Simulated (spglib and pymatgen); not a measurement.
Given:

```cif
data_Bi12Tb20
_chemical_formula_sum 'Tb20 Bi12'
_space_group_name_H-M_alt 'P 1'
_space_group_IT_number 1
_cell_length_a 12.12016
_cell_length_b 9.49203
_cell_length_c 8.30314
_cell_angle_alpha 90.000
_cell_angle_beta 90.000
_cell_angle_gamma 90.000
loop_
_space_group_symop_operation_xyz
  'x, y, z'
loop_
_atom_site_label
_atom_site_type_symbol
_atom_site_fract_x
_atom_site_fract_y
_atom_site_fract_z
_atom_site_occupancy
Tb1 Tb 0.93462 0.56162 0.81045 1
Tb2 Tb 0.06538 0.43838 0.18955 1
Tb3 Tb 0.56538 0.43838 0.31045 1
Tb4 Tb 0.43462 0.56162 0.68955 1
Tb5 Tb 0.43462 0.93838 0.68955 1
Tb6 Tb 0.56538 0.06162 0.31045 1
Tb7 Tb 0.06538 0.06162 0.18955 1
Tb8 Tb 0.93462 0.93838 0.81045 1
Tb9 Tb 0.77367 0.75000 0.17011 1
Tb10 Tb 0.22633 0.25000 0.82989 1
Tb11 Tb 0.72633 0.25000 0.67011 1
Tb12 Tb 0.27367 0.75000 0.32989 1
Tb13 Tb 0.99540 0.75000 0.47819 1
Tb14 Tb 0.00460 0.25000 0.52181 1
Tb15 Tb 0.50460 0.25000 0.97819 1
Tb16 Tb 0.49540 0.75000 0.02181 1
Tb17 Tb 0.70918 0.75000 0.65869 1
Tb18 Tb 0.29082 0.25000 0.34131 1
Tb19 Tb 0.79082 0.25000 0.15869 1
Tb20 Tb 0.20918 0.75000 0.84131 1
Bi1 Bi 0.52746 0.75000 0.40078 1
Bi2 Bi 0.47254 0.25000 0.59922 1
Bi3 Bi 0.97254 0.25000 0.90078 1
Bi4 Bi 0.02746 0.75000 0.09922 1
Bi5 Bi 0.67474 0.50770 0.93683 1
Bi6 Bi 0.32526 0.49230 0.06317 1
Bi7 Bi 0.82526 0.49230 0.43683 1
Bi8 Bi 0.17474 0.50770 0.56317 1
Bi9 Bi 0.17474 0.99230 0.56317 1
Bi10 Bi 0.82526 0.00770 0.43683 1
Bi11 Bi 0.32526 0.00770 0.06317 1
Bi12 Bi 0.67474 0.99230 0.93683 1
```

**Question.** Determine the space group and list the independent atoms.

**Answer.** Orthorhombic, point group mmm, Pearson symbol oP32; the primitive cell holds 32 atoms. Sites, in one of the equivalent choices of origin:

Space group Pnma (No. 62); a = 12.1202 Å, b = 9.4920 Å, c = 8.3031 Å, α = β = γ = 90.00°

| atom | site | symmetry | x | y | z |
|---|---|---|---|---|---|
| Tb | 8d | 1 | 0.0654 | 0.0616 | 0.1895 |
| Tb | 4c | .m. | 0.2263 | 0.2500 | 0.8299 |
| Tb | 4c | .m. | 0.0046 | 0.2500 | 0.5218 |
| Tb | 4c | .m. | 0.2908 | 0.2500 | 0.3413 |
| Bi | 4c | .m. | 0.0275 | 0.7500 | 0.0992 |
| Bi | 8d | 1 | 0.3253 | 0.0077 | 0.0632 |

The structure is the DFT-relaxed one (GGA, GGA+U or r2SCAN) of Materials Project entry mp-1198601. Worked out with spglib and pymatgen to 0.01 Å.
